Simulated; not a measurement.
Output of an unnamed-code run (abridged):

```
WARN output.stress: scf.convergence.dr2_threshold = 1e-7 eV (the SCF's general default) is looser than the 5e-10 eV advised for a printed stress (1e-10 eV for …
WARN output.stress: scf.exx.energy_threshold = 1e-6 eV is looser than the 5e-8 eV advised for a stress under a hybrid functional (1e-8 eV for each atom of the …
WARN dft: RAYON_NUM_THREADS=1 ignored (pool sized by the plan → 1); use --threads N
Pseudopotentials: kind: paw
Pseudopotential: Li, paw, valence charge 3
Pseudopotential: Ni, paw, valence charge 18
Pseudopotential: O, paw, valence charge 6
Crystal: 5 atoms, lattice volume = 41.251 Å³
Basis set: ecut = 420 eV, 785 PW (Γ), exchange–correlation on 48×48×72 points (8 copies of the dense FFT grid, shifted against one another)
Bands: 24, of which v1, the nominal top of the filled ones, is band 18 counted from 1 (17 counted from 0)
Symmetry: 1 space group operations
Space group: P1 (ITA 1), of the structure as read, at distance tolerance 3.5e-5 Å
Magnetic group: BNS 1.1 (UNI 1), of the structure as read, at distance tolerance 3.5e-5 Å
k-points: 38 of 75 (time reversal used)
PAW frozen core: Ni, regenerated for the run's functional, and the local potential with it
PAW frozen core: O, regenerated for the run's functional, and the local potential with it
Initial density: superposition of atomic densities (chi_scale 0.1, normalization cell, long waves kept (reshape's long-wave potential 0.04 eV rms))
Starting moments: Σ|m| = 2 μB on 1 of 5 sites
Initial wavefunctions: pseudopotential atomic-orbital guess
Eigensolver: davidson
Functional: x = pbe(κ = 0.804, μ = 0.2195149727645171), c = pbe(β = 0.06672455060314922), warm-up for x = pbe(κ = 0.804, μ = 0.2195149727645171) + 0.25 (exact − pbe) at short range (hse, ω = 0.20786987370883472 Å⁻¹), c = pbe(β = [...]
   [... inner SCF lines left out ...]
SCF 1 stopped early in 10 iterations: F = -7385.638465 eV  dr2 = 1.78e-5
Functional: x = pbe(κ = 0.804, μ = 0.2195149727645171) + 0.25 (exact − pbe) at short range (hse, ω = 0.20786987370883472 Å⁻¹), c = pbe(β = 0.06672455060314922); HSE06 as pw.x's `hse` composes it (authors' and Libxc's form: `xc: wpbeh`)
Exchange kernel: α = 0.2500, screened, ω = 0.2079 Å⁻¹, Wigner–Seitz truncation, v(0) = 1026.4345 eV·Å³, q-mesh 5×5×3, nearest image of the exchange supercell L = 14.97 Å, pair-density grid 15×15×24, without the augmentation charges, whose exchange [...]
SCF 2 stopped early in 6 iterations: F = -7385.024678 eV  dr2 = 8.15e-6
hybrid outer 1: dexx = +1.105e-1 eV, tail = 4.28e-4 eV
Exchange kernel: α = 0.2500, screened, ω = 0.2079 Å⁻¹, Wigner–Seitz truncation, v(0) = 1026.4345 eV·Å³, q-mesh 5×5×3, nearest image of the exchange supercell L = 14.97 Å, pair-density grid 15×15×24, without the augmentation charges, whose exchange [...]
SCF 3 converged in 11 iterations: F = -7385.023188 eV  dr2 = 1.29e-10
hybrid outer 2: dexx = +1.745e-5 eV, tail = 5.20e-7 eV, Δε = 1.08e-2 eV (about 1.03e-3 eV left of the loop's levels), ΔF = 1.24e-2 eV/Å (tail 2.28e-3)
Exchange kernel: α = 0.2500, screened, ω = 0.2079 Å⁻¹, Wigner–Seitz truncation, v(0) = 1026.4345 eV·Å³, q-mesh 5×5×3, nearest image of the exchange supercell L = 14.97 Å, pair-density grid 15×15×24, without the augmentation charges, whose exchange [...]
SCF 4 converged in 6 iterations: F = -7385.023188 eV  dr2 = 1.85e-11
hybrid outer 3: dexx = +2.437e-8 eV, tail = 4.20e-10 eV, Δε = 5.10e-4 eV (about 5.28e-5 eV left of the loop's levels), ΔF = 2.02e-4 eV/Å (tail 6.28e-5)
Stability not checked (fock_operator)
hybrid SCF converged: 3 outer / 23 inner (+10 warm-up), last move |dexx| = 2.44e-8 eV, tail = 4.20e-10 eV
Magnetization: 2.0000 μB (19.0000 up, 17.0000 down)
Absolute magnetization: 2.0867 μB (∫|ρ↑−ρ↓|, with the PAW one-centre terms)
Spin contamination: 0.0040 ħ² per cell (⟨S²⟩ above its minimum at these occupations)
Per-site moments (μB) at R_I (Å): [(0.002769171786081289, 0.7279861704360556), (0.004248726929748413, 0.7841913888147649), (1.686496023588604, 0.8455752940084348), (0.1278966584966401, 0.7279861704360556), (0.13973943930164526, 0.7841913888147649)]
Free energy (F): -7385.023188 eV
Frozen-core exchange: fock
Harris-Foulkes:  -7385.023188 eV  (|F-HF|=1.82e-12)
Internal energy: -7385.023188 eV  (E = F + TS)
E sigma→0 (E₀):  -7385.023188 eV
Fermi energy:    9.618008 eV
--- Per-component energies (eV) ---
  E_band       = -675.903829
  E_kinetic    = 677.134980
  E_local      = -5702.489063  (includes V_loc(G=0)·N_el)
  E_nonlocal   = 673.890090
  E_hartree    = 2368.918104
  E_xc         = -204.619432
  E_vxc        = -259.894400  (∫ρ·V_xc dr)
  E_exx        = -159.869745  (= α·E_x^exact, valence–valence)
  E_paw        = -1882.468992  (= ΣΔE_a)
  E_vpaw       = -482.647740  (= ΣTr[D̂ρ^β])
  E_aug_tail   = 0.005467  (compensation charges beyond the density's cutoff)
  E_ewald      = -3155.255008
  E_core_change = -0.269589  (= ΣΔE_core)
  E_smearing   = -0.000000  (= −TS)
  E_closure    = 0.000000  (closes the sum)
  Σ components = -7385.023188   (vs F -7385.023188, Δ=-9.09e-13)
--- Forces (eV/Å), atoms counted from 1 ---
  atom   1  Li    -0.78679477     0.27032649     0.36464007
  atom   2  Li    -0.02534081     0.08913684     0.32024193
  atom   3  Ni    -0.29598212    -0.54566332    -0.43648449
  atom   4  O      0.77090979    -0.03837316     0.45520386
  atom   5  O      0.33720797     0.22457679    -0.70366322
  max |Σ_I F_I| component: 6.19e-5 eV/Å
--- Stress (GPa, compression-positive) ---
        2.312583      -1.114646      -0.482214
       -1.114655       2.033639       0.197476
       -0.482191       0.197478       3.386763
  P = ⅓ Tr σ = 2.5777 GPa (25.777 kbar)
  The stress holds the Pulay correction. Without it, at fixed plane waves, as pw.x and ABINIT print it: P = 2.0048 GPa
--- Band table (eV; the first three rows and the last of 76) ---
  k-point 0 ↑: bands = ["-102.4164", "-61.3438", "-61.3281", "-61.2340", "-39.1836", "-38.9702", "-12.2522", "-11.1990", "1.1710", "1.7006", "1.7361", "4.0247", "4.0351", "4.9041", "5.6023", "5.7762", "6.0056", "6.9429", "7.0008", "12.5172", [...]
  k-point 1 ↑: bands = ["-102.4164", "-61.3438", "-61.3281", "-61.2340", "-39.1828", "-38.9712", "-12.2058", "-11.2787", "1.7082", "1.7193", "1.8089", "4.0236", "4.0315", "4.5779", "5.3741", "5.4953", "5.6632", "7.0688", "7.1080", "13.7066", [...]
  k-point 2 ↑: bands = ["-102.4161", "-61.3466", "-61.3309", "-61.2333", "-39.1639", "-38.9752", "-12.0242", "-11.1934", "1.5860", "1.7379", "1.8216", "3.1526", "3.8376", "4.4681", "5.2955", "5.5438", "5.7013", "6.6807", "6.8549", "13.7682", [...]
  k-point 37 ↓: bands = ["-99.5821", "-58.2840", "-58.2561", "-58.2452", "-39.1256", "-38.9728", "-11.3385", "-10.8331", "2.3929", "2.7617", "3.5386", "4.2759", "4.4525", "5.2177", "5.8029", "6.3553", "6.4963", "12.2873", "12.5584", "15.5814", [...]
```

The structure:

```xyz
5
Lattice="3.0900 0.0000 0.0000 -1.5450 2.6760 0.0000 0.0000 0.0000 4.9887" Properties=species:S:1:pos:R:3 pbc="T T T"
Li     0.0817     1.7673     4.2116
Li     1.5355     0.8673     0.6809
Ni     0.0104     0.0545     2.5223
O      1.5088     0.8917     3.6535
O     -0.0463     1.7713     1.4035
```
Moments meant for the start (each program seeds them in its own way; μB, in the order of the atoms Li Li Ni O O): 0.0 0.0 2.0 0.0 0.0.

Problem. What input produced this log?

Solution. Other spellings and defaults could give the same log, and not every line can be read from it. The input that was run (DFT, HSE06, plane waves, default PAW files made with PBE):

Input for the unnamed code:
```yaml
crystal:
  lattice:
    - [3.09002000, 0.00000000, 0.00000000]
    - [-1.54501000, 2.67603600, 0.00000000]
    - [0.00000000, 0.00000000, 4.98868000]
  atoms:
    - { symbol: Li, position: [0.35665900, 0.66041800, 0.84422900] }
    - { symbol: Li, position: [0.65895600, 0.32409900, 0.13648000] }
    - { symbol: Ni, position: [0.01355600, 0.02037700, 0.50559500], spin: 2.0 }
    - { symbol: O, position: [0.65487900, 0.33321300, 0.73236400] }
    - { symbol: O, position: [0.31595000, 0.66189400, 0.28133300] }
basis:
  ecutwfc: 420.0 eV
kpoints:
  mp_grid: { grid: [5, 5, 3] }
hamiltonian:
  xc: hse06
  pseudopotentials: { kind: paw }
magnetization:
  spin_polarized: true
scf:
  occupations: { method: fermi_dirac, width: 0.01 eV }
output:
  forces: true
  eigenvalues: true
  stress: true
```

The starting cell comes from a database of computed structures (which also holds hypothetical and non-ambient phases and stackings), without a prior relaxation at this level. Its atoms were displaced at random from the sites of space group no. 164. With one magnetic atom in the cell only a parallel order is possible. The unnamed code's pressure includes its estimate of the finite-basis (Pulay) stress. Without the estimate this run gives 2.00 GPa.

The unnamed code is an electronic-structure program.
